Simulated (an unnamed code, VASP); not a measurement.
## SrYMg2 in two plane-wave programs

Wanted: the spread between two codes on one cell, functional and k mesh. The cell is invented: As first built, before any earlier steps moved the atoms: it takes the YMg3 structure with some of its atoms replaced by other elements, volume scaled by an estimate. It may not be a known or stable phase. The cell comes out of the VASP series on this material, whose earlier steps may have relaxed, scaled or displaced it; both programs get it as it stands.

Method: plane waves, with VASP 6.6.1 beside it; relaxation of cell and atoms at r2SCAN, in the unnamed code.

**1. Set-up**

Symmetry: Imm2, No. 44, orthorhombic system. Conventional cell: a = 3.592 Å, b = 11.169 Å, c = 6.610 Å, α = 90.00°, β = 90.00°, γ = 90.00°. Nearest to Y lie 6 Mg at 3.45 to 3.59 Å and 2 Y at 3.59 Å and 4 Sr at 3.74 to 3.78 Å. Sr has 6 Mg at 3.46 to 3.59 Å and 2 Sr at 3.59 Å and 4 Y at 3.74 to 3.78 Å nearest. Nearest to Mg lie 3 Y at 3.45 to 3.59 Å and 3 Sr at 3.46 to 3.59 Å and 2 Mg at 3.59 Å. As first built, before any earlier steps moved the atoms: sites of the YMg3 structure (space group 44) filled with other elements, volume scaled by an estimate. Farther neighbours are not listed.

As a file:

```cif
data_structure
_symmetry_space_group_name_H-M 'P 1'
_symmetry_Int_Tables_number 1
_cell_length_a 6.7332
_cell_length_b 6.7332
_cell_length_c 6.7332
_cell_angle_alpha 149.061
_cell_angle_beta 67.925
_cell_angle_gamma 121.204
_cell_volume 132.59
loop_
_atom_site_label
_atom_site_type_symbol
_atom_site_fract_x
_atom_site_fract_y
_atom_site_fract_z
_atom_site_occupancy
Y1 Y 0.67301 0.67301 0.00000 1
Sr2 Sr 0.16924 0.66924 0.50000 1
Mg3 Mg 0.73737 0.99554 0.74182 1
Mg4 Mg 0.25372 0.99554 0.25818 1
```

**2. VASP: relaxation of cell and atoms, r2SCAN**

The relaxed volume is the usual yardstick between codes: its relative difference is about their pressure difference at one cell divided by the bulk modulus.

Lines of VASP's logs that name or quote its potential files are left out.

INCAR reads:

```
SYSTEM = SrYMg2
PREC = Accurate
ENCUT = 520
EDIFF = 1E-06
NELM = 100
ISMEAR = -1
SIGMA = 0.05
LREAL = .FALSE.
ALGO = Normal
METAGGA = R2SCAN
LASPH = .TRUE.
NBANDS = 18
LORBIT = 11
LWAVE = .FALSE.
LCHARG = .FALSE.
KPAR = 2
IBRION = 2
NSW = 60
ISIF = 3
EDIFFG = -0.01
```

POSCAR reads:

```
SrYMg2
1.0
   -1.7958890868      5.5845217546      3.3051253446
    1.7958890868     -5.5845217546      3.3051253446
    1.7958890868      5.5845217546     -3.3051253446
Y Sr Mg
1 1 2
Direct
    0.6730129584      0.6730129584      0.0000000000
    0.1692351257      0.6692351257      0.5000000000
    0.7373662748      0.9955424580      0.7418238169
    0.2537186411      0.9955424580      0.2581761831
```

KPOINTS reads:

```
Automatic mesh
0
Gamma
7 7 7
0 0 0
```

PAW data sets: Y_sv, Sr_sv and Mg (PBE family, release 64).

Run with:

```bash
> mpirun -np 2 vasp_std
```

Numbers of over 12 decimals in the logs are rounded to 6 here.

Output:

```text
[banner, memory and clock lines left out]
running    2 mpi-ranks, on    1 nodes
 distrk:  each k-point on    1 cores,    2 groups
 distr:  one band on    1 cores,    1 groups

 POSCAR found type information on POSCAR Y SrMg
 POSCAR found :  3 types and       4 ions
|                                                                             |
|               ----> ADVICE to this user running VASP <----                  |
|                                                                             |
|     You enforced a specific xc type in the INCAR file but a different       |
|     [... a line on the potential file left out ...]
|     I HOPE YOU KNOW WHAT YOU ARE DOING!                                     |
|                                                                             |

 LDA part: xc-table for (None), standard interpolation
 POSCAR, INCAR and KPOINTS ok, starting setup
 FFT: planning ... GRIDC
 FFT: planning ... GRID_SOFT
 FFT: planning ... GRID
 WAVECAR not read
 entering main loop
       N       E                     dE             d eps       ncg     rms          rms(c)
DAV:   1     0.826759003989E+02    0.82676E+02   -0.11550E+04  2304   0.120E+03
DAV:   2    -0.379831838006E+02   -0.12066E+03   -0.11901E+03  2790   0.268E+02
DAV:   3    -0.501114636165E+02   -0.12128E+02   -0.12000E+02  4304   0.529E+01
DAV:   4    -0.508155230437E+02   -0.70406E+00   -0.70071E+00  3056   0.129E+01
DAV:   5    -0.508553022507E+02   -0.39779E-01   -0.39734E-01  3582   0.223E+00    0.253E+01
DAV:   6    -0.428168252126E+02    0.80385E+01   -0.13088E+01  3656   0.126E+01    0.158E+01
DAV:   7    -0.428012475272E+02    0.15578E-01   -0.87587E-01  2810   0.475E+00    0.899E+00
DAV:   8    -0.428184969871E+02   -0.17249E-01   -0.23272E-01  3518   0.281E+00    0.121E+00
DAV:   9    -0.428165830829E+02    0.19139E-02   -0.25444E-02  2838   0.738E-01    0.545E-01
DAV:  10    -0.428169122598E+02   -0.32918E-03   -0.50816E-03  3454   0.377E-01    0.175E-01
DAV:  11    -0.428169819864E+02   -0.69727E-04   -0.28678E-04  3338   0.106E-01    0.565E-02
DAV:  12    -0.428170022171E+02   -0.20231E-04   -0.51529E-05  3062   0.531E-02    0.169E-02
DAV:  13    -0.428170039063E+02   -0.16892E-05   -0.47997E-06  2412   0.171E-02    0.908E-03
DAV:  14    -0.428170041864E+02   -0.28010E-06   -0.15148E-06  1784   0.971E-03
   1 F= -.42817004E+02 E0= -.42796085E+02  d E =-.428170E+02
[... from here on, the cycles between the ionic steps are left out ...]
   2 F= -.42822477E+02 E0= -.42801970E+02  d E =-.547315E-02
   3 F= -.42830823E+02 E0= -.42811041E+02  d E =-.138192E-01
  10 F= -.42857105E+02 E0= -.42839483E+02  d E =-.146174E-01
  11 F= -.42861010E+02 E0= -.42843435E+02  d E =-.390497E-02
  12 F= -.42861295E+02 E0= -.42843735E+02  d E =-.418970E-02
  13 F= -.42862066E+02 E0= -.42844601E+02  d E =-.771144E-03
  14 F= -.42862618E+02 E0= -.42845311E+02  d E =-.132383E-02
  15 F= -.42862648E+02 E0= -.42845391E+02  d E =-.135392E-02
  16 F= -.42862794E+02 E0= -.42845598E+02  d E =-.145312E-03
  17 F= -.42862803E+02 E0= -.42845597E+02  d E =-.154923E-03
  18 F= -.42862802E+02 E0= -.42845592E+02  d E =-.153609E-03
  19 F= -.42862802E+02 E0= -.42845592E+02  d E =-.153382E-03
 curvature:  -0.56 expect dE=-0.232E-04 dE for cont linesearch -0.684E-07
 trial: gam= 0.19405 g(F)=  0.242E-04 g(S)=  0.173E-04 ort = 0.544E-05 (trialstep = 0.196E+01)
 search vector abs. value=  0.527E-04
 bond charge predicted
       N       E                     dE             d eps       ncg     rms          rms(c)
DAV:   1    -0.428628203341E+02   -0.18095E-04   -0.15898E-02  2308   0.777E-01    0.679E-02
DAV:   2    -0.428628817941E+02   -0.61460E-04   -0.67345E-04  2640   0.174E-01    0.374E-02
DAV:   3    -0.428628642938E+02    0.17500E-04   -0.68145E-05  3552   0.451E-02    0.158E-02
DAV:   4    -0.428628611093E+02    0.31845E-05   -0.19603E-05  4158   0.218E-02    0.101E-02
DAV:   5    -0.428628611673E+02   -0.58036E-07   -0.12128E-06  1632   0.608E-03
  20 F= -.42862861E+02 E0= -.42845651E+02  d E =-.593307E-04
 trial-energy change:   -0.000059  1 .order   -0.000059   -0.000083   -0.000035
 step:   3.3718(harm=  3.3718)  dis= 0.00390  next Energy=   -42.862874 (dE=-0.717E-04)
 reached required accuracy - stopping structural energy minimisation
```

From OUTCAR (step 2):

```text
ion  position               nearest neighbor table
   1  0.673  0.673  0.000-   3 3.45   3 3.45   4 3.45   4 3.45   4 3.59   3 3.59   2 3.74   2 3.74
                             2 3.78   2 3.78
   2  0.169  0.669  0.500-   3 3.46   4 3.46   4 3.59   4 3.59   3 3.59   3 3.59   1 3.74   1 3.74
                             1 3.78   1 3.78
   3  0.737  0.996  0.742-   1 3.45   1 3.45   2 3.46   2 3.59   2 3.59   1 3.59
   4  0.254  0.996  0.258-   1 3.45   1 3.45   2 3.46   2 3.59   2 3.59   1 3.59

  LATTYP: Found a body centered orthorhombic cell.
 ALAT       =     3.5917781736
 B/A-ratio  =     1.8403838906
 C/A-ratio  =     3.1096139487

 Subroutine GETGRP returns: Found  4 space group operations
 (whereof  4 operations were pure point group operations)

The static configuration has the point symmetry C_2v.

 Found     64 irreducible k-points:

   k-points           NKPTS =     64   k-points in BZ     NKDIM =     64   number of bands    NBANDS=     18

   dimension x,y,z NGX =    50 NGY =   50 NGZ =   50
   dimension x,y,z NGXF=   100 NGYF=  100 NGZF=  100

   ENCUT  =  520.0 eV  38.22 Ry    6.18 a.u.  12.52 12.52 12.52*2*pi/ulx,y,z

   NELECT =      25.0000    total number of electrons

 k-points in reciprocal lattice and weights: Automatic mesh
   0.00000000  0.00000000  0.00000000       0.003
   0.14285714  0.00000000 -0.00000000       0.012
   0.28571429  0.00000000  0.00000000       0.012
   0.42857143  0.00000000  0.00000000       0.012
   0.00000000  0.14285714 -0.00000000       0.012
   0.14285714  0.14285714 -0.00000000       0.023
   0.28571429  0.14285714 -0.00000000       0.023
   0.42857143  0.14285714  0.00000000       0.023
  -0.42857143  0.14285714  0.00000000       0.023
[...]
0.42857143 -0.42857143  0.42857143       0.006
  -0.42857143 -0.42857143  0.42857143       0.006

 average (electrostatic) potential at core
       1 -43.3882       2 -44.1060       3 -42.9302       4 -42.9302

 E-fermi :   2.2400

 k-point     1 :       0.0000    0.0000    0.0000
  band No.  band energies     occupation
    ...
     10      -0.2341      2.00000
     11       0.9948      2.00000
     12       1.2486      2.00000
     13       1.5863      2.00000
     14       2.2889      0.54694
     15       2.3553      0.18119
     16       3.8350      0.00000
     17       4.5023      0.00000
     18       5.4948      0.00000

 k-point     2 :       0.1429    0.0000   -0.0000
  band No.  band energies     occupation
    ...
      9      -3.1484      2.00000
     10      -0.4734      2.00000
     11       0.8272      2.00000
     12       1.3324      2.00000
     13       1.6110      1.99999
     14       2.3311      0.27830
     15       2.5497      0.00408
     16       3.8250      0.00000
     17       4.5405      0.00000
     18       5.5405      0.00000

 k-point     3 :       0.2857    0.0000    0.0000
  band No.  band energies     occupation
    ...
      9      -2.8323      2.00000
     10      -1.0320      2.00000
     11       0.6395      2.00000
     12       1.0582      2.00000
     13       2.1093      1.86363
     14       2.4096      0.06515
     15       2.9084      0.00000
     16       3.7024      0.00000
     17       4.6675      0.00000
     18       5.6537      0.00000

  Total        0.0060469      0.0067267      0.0107427      0.0000000      0.0000000      0.0000000
  in kB        0.0731449      0.0813687      0.1299471      0.0000000      0.0000000      0.0000000
  external PRESSURE =       0.0948202 kB  Pullay stress =       0.0000000 kB

  energy-cutoff  :      520.00
  volume of cell :      132.45
      direct lattice vectors                 reciprocal lattice vectors
    -1.717759107  5.494946870  3.508091261     0.000000000  0.090992691  0.142527649
     1.717759107 -5.494946870  3.508091261     0.291076902  0.000000000  0.142527649
     1.717759107  5.494946870 -3.508091261     0.291076902  0.090992691  0.000000000

 POSITION                                       TOTAL-FORCE (eV/Angst)
 -----------------------------------------------------------------------------------
      0.00000      0.00000      4.80847        -0.000000     -0.000000     -0.004033
      1.71776      0.00000      1.28950         0.000000     -0.000000      0.007580
      1.71776      2.68042      3.38252         0.000000      0.005355     -0.001773
      1.71776     -2.68042      3.38252         0.000000     -0.005355     -0.001773
 -----------------------------------------------------------------------------------
    total drift:                               -0.000001     -0.000002     -0.000905

  FREE ENERGIE OF THE ION-ELECTRON SYSTEM (eV)
  ---------------------------------------------------
  free  energy   TOTEN  =       -42.8628611673 eV

  energy  without entropy=      -42.8284412140  energy(sigma->0) =      -42.84565119

 reached required accuracy - stopping structural energy minimisation

 total charge
# of ion       s       p       d       f       tot
--------------------------------------------------
    1        2.253   6.215   0.808   0.004   9.280
    2        2.052   5.834   0.216   0.000   8.102
    3        0.216   0.102   0.006   0.000   0.324
    4        0.216   0.102   0.006   0.000   0.324
--------------------------------------------------
tot          4.737  12.253   1.035   0.004  18.030

[... 3 further parts left out ...]
```

[end of part 1 of 2]

[Lines on the potential files, build, host, timing and source positions are cut from VASP's logs without a mark.]

[Logs are printed without paths, hosts, clocks, repeated set-up lines and the standing remarks that a program may print on its own settings, such as how far it seeks lower states.]

[Hosts, paths, dates, database ids (printed as entryN), source tags and the programs' standing remarks are cut or masked in the printed files.]
